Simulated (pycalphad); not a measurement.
All values are pycalphad results on the COST 507 light-alloy database (1999) (1 atm), not direct measurements. The database dates from 1999; later assessments differ in places, in temperatures and in the compounds included. Amounts are mole fractions of atoms.

Problem. Give the equilibrium state of Al-27.53Cu-0.3816Li (wt.%) at 800 K.

Solution. fcc, fraction 0.615, with 5.2 Cu, 0.64 Li wt.%; ALCU_THETA, fraction 0.362, with 52.6 Cu, no Li wt.%; ALCULI_TB, fraction 0.023, with 54.8 Cu, 1.5 Li wt.%.

Problem. Give the equilibrium state of Al-27.53Cu-0.3816Li (wt.%) at 825 K.

Solution. liquid, fraction 0.823, with 31.7 Cu, 0.40 Li wt.%; fcc, fraction 0.177, with 4.9 Cu, 0.27 Li wt.%.

Database names, with the compositions (at.%) that they take in these runs: ALCU_THETA: Al 67 Cu 32; ALCULI_TB: Al 60 Cu 32 Li 8. An entry "none" or "no" means that the model of the phase leaves that element out.
